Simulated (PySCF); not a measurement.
Gas-phase reaction: HPO₃ + PH₂ = P₂ + 3 OH

Energies from PySCF, thermal terms from the rigid-rotor harmonic-oscillator model, ideal gas at 1 bar. † marks an energy on the PBE0/def2-TZVP geometry and frequencies; other levels use their own. 6-31G* has spherical d functions here. Open shells (unrestricted): PH₂ (multiplicity 2), OH (multiplicity 2, electronic degeneracy 4); the rest are closed-shell singlets. Spin-orbit splitting is ignored; it lowers the true energy and changes the entropy of OH. B3LYP is the form with VWN-RPA correlation. HPO₃, PH₂: computed as isolated molecules; such fragments, hydroxides, amides, oligomers or adducts are transient or little studied in the gas. The harmonic model lacks anharmonicity and excited electronic states, which grow with temperature; levels with a mode under 35 cm⁻¹ are left out. Internal rotation in HPO₃ is treated as a harmonic vibration of one conformer, which makes the entropy rough.

```
level               ΔE electronic, kJ  ΔH°(298 K), kJ  ΔS°(298 K), J/K  ΔG°(1200 K), kJ
------------------  -----------------  --------------  ---------------  ---------------
B3LYP/6-31G*                      777             763              277              425
BLYP/def2-TZVP†                   829             816              278              477
M06-2X/def2-TZVP†                 851             838              278              498
PBE/def2-SVP                      830             818              275              483
PBE/def2-TZVP†                    877             864              278              525
r2SCAN/def2-TZVP†                 862             849              278              509
LDA/def2-TZVP†                   1057            1044              278              704
ωB97M-V/def2-TZVP†                855             843              278              503
```
ΔH° is lowest at B3LYP/6-31G* and highest at LDA/def2-TZVP†. No reference value is set beside these.
